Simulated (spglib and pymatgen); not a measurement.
**Cs2KLuCl6 structure problem**

```cif
data_Cl24Cs8K4Lu4
_chemical_formula_sum 'K4 Cs8 Lu4 Cl24'
_space_group_name_H-M_alt 'Fm-3m'
_space_group_IT_number 225
_space_group_name_Hall '-F 4 2 3'
_cell_length_a 11.23764
_cell_length_b 11.23764
_cell_length_c 11.23764
_cell_angle_alpha 90.000
_cell_angle_beta 90.000
_cell_angle_gamma 90.000
loop_
_atom_site_label
_atom_site_type_symbol
_atom_site_symmetry_multiplicity
_atom_site_Wyckoff_symbol
_atom_site_fract_x
_atom_site_fract_y
_atom_site_fract_z
_atom_site_occupancy
K1 K 4 b 0.50000 0.50000 0.50000 1
Cs1 Cs 8 c 0.25000 0.25000 0.25000 1
Lu1 Lu 4 a 0.00000 0.00000 0.00000 1
Cl1 Cl 24 e 0.00000 0.00000 0.23011 1
```

Task: Which lines does a powder of this crystal give with Fe Kα radiation (λ = 1.93735 Å)?

Result: Simulated powder pattern, Fe Kα, λ = 1.93735 Å (kinematic, ideal powder, no thermal factors, no anomalous dispersion; the 30 strongest lines at most, above 1 %, up to 2θ = 90°):

```tsv
2θ (°)	d (Å)	I/Imax (%)	hkl
17.17	6.488	32	(111)
28.22	3.973	100	(220)
33.22	3.388	12	(311)
34.75	3.244	16	(222)
40.34	2.809	57	(400)
44.14	2.578	3.3	(331)
49.96	2.294	44	(422)
53.22	2.163	9.0	(511)+(333)
58.37	1.987	38	(440)
61.32	1.900	8.1	(531)
66.07	1.777	22	(620)
68.84	1.714	1.9	(533)
69.75	1.694	4.7	(622)
73.34	1.622	13	(444)
75.99	1.574	5.3	(551)+(711)
80.34	1.502	26	(642)
82.92	1.463	3.5	(553)+(731)
87.20	1.405	6.2	(800)
```

The structure is the DFT-relaxed one (GGA, GGA+U or r2SCAN) of Materials Project entry mp-1112760. By spglib and pymatgen, symprec 0.01 Å.
